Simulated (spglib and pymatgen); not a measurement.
Film: Ba2NdSbO6, Fm-3m (No. 225), a = b = c = 8.6794 Å, α = β = γ = 90.00°.

Substrate: SrTiO3, Pm-3m (No. 221), a = b = c = 3.9127 Å, α = β = γ = 90.00°; face (111).

How well do low-index faces of Ba2NdSbO6 match SrTiO3 (111)? Give a small common cell within about 3 % in length and 1 % in angle.

One answer among several that fit: lattice matching after Zur and McGill, cells up to 250 Å², about 3 % in length and 1 % in angle, strain as put on the film; geometry alone, chemistry at the interface ignored.

| film face | film meshes | substrate meshes | area (Å²) | side 1 (Å) | side 2 (Å) | angle (°) | strain 1 (%) | strain 2 (%) |
|---|---|---|---|---|---|---|---|---|
| (001) | none | – | – | – | – | – | – | – |
| (110) | none | – | – | – | – | – | – | – |
| (111) | 7 | 9 | 238.6 | 16.60 | 16.60 | 60.0 | +2.2 | +2.2 |
| (211) | none | – | – | – | – | – | – | – |

SrTiO3: The structure is the DFT-relaxed one (GGA, GGA+U or r2SCAN) of Materials Project entry mp-5229.

Coordinates from mp-14292 of the Materials Project (computed, not measured). By spglib and pymatgen, symprec 0.01 Å.
